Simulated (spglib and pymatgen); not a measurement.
Space group P4₂/mnm (No. 136); a = 8.287 Å, b = 8.287 Å, c = 4.496 Å, α = 90.00°, β = 90.00°, γ = 90.00°

```csv
atom,site,symmetry,x,y,z
Sr,2a,m.mm,0.0000,0.0000,0.0000
Cd,8i,m..,0.1571,0.5921,0.0000
Pt,4f,m.2m,0.2810,0.2810,0.0000
```

Problem. Expand the sites to the full conventional cell.

Solution. 14 atoms, in fractional coordinates:

```tsv
atom	x	y	z
Sr	0.0000	0.0000	0.0000
Sr	0.5000	0.5000	0.5000
Cd	0.0921	0.3429	0.5000
Cd	0.1571	0.5921	0.0000
Cd	0.3429	0.0921	0.5000
Cd	0.4079	0.8429	0.0000
Cd	0.5921	0.1571	0.0000
Cd	0.6571	0.9079	0.5000
Cd	0.8429	0.4079	0.0000
Cd	0.9079	0.6571	0.5000
Pt	0.2190	0.7810	0.5000
Pt	0.2810	0.2810	0.0000
Pt	0.7190	0.7190	0.0000
Pt	0.7810	0.2190	0.5000
```

Coordinates from mp-1104117 of the Materials Project (computed, not measured). By spglib and pymatgen, symprec 0.01 Å.
